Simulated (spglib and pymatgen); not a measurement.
# Eu(BIr)₄: a form to analyse

A powder of Eu(BIr)₄ is tetragonal.

Simulated powder pattern, Cu Kα, λ = 1.54184 Å (kinematic, ideal powder, no thermal factors, no anomalous dispersion; the 18 strongest lines at most, above 1 %, up to 2θ = 90°):

| 2θ (°) | I/Imax (%) |
|---|---|
| 16.34 | 20 |
| 27.86 | 20 |
| 34.56 | 100 |
| 37.05 | 60 |
| 40.27 | 25 |
| 43.73 | 12 |
| 47.33 | 22 |
| 47.39 | 9.9 |
| 48.54 | 16 |
| 53.40 | 13 |
| 58.92 | 15 |
| 65.18 | 18 |
| 69.22 | 14 |
| 69.27 | 6.0 |
| 70.18 | 8.2 |
| 78.86 | 13 |
| 80.86 | 7.4 |
| 89.08 | 6.5 |

Question: What lattice and cell parameters give these lines?

Answer: Centring P, a = 7.6733 Å, b = 7.6733 Å, c = 3.9672 Å, α = 90.00°, β = 90.00°, γ = 90.00°. Lines: 16.34° (110), 27.86° (111), 34.56° (121)+(211), 37.05° (310)+(130), 40.27° (221), 43.73° (131)+(311), 47.33° (102), 47.39° (400), 48.54° (321)+(231), 53.40° (240)+(420), 58.92° (302), 65.18° (431)+(501), 69.22° (412)+(142), 69.27° (440), 70.18° (251)+(521), 78.86° (342)+(502), 80.86° (223), 89.08° (631)+(361). The structure behind the pattern has space group P4₂/n, origin choice 1 (No. 86); the lines alone need not fix it.

Coordinates from mp-20578 of the Materials Project (computed, not measured). By spglib and pymatgen, symprec 0.01 Å.
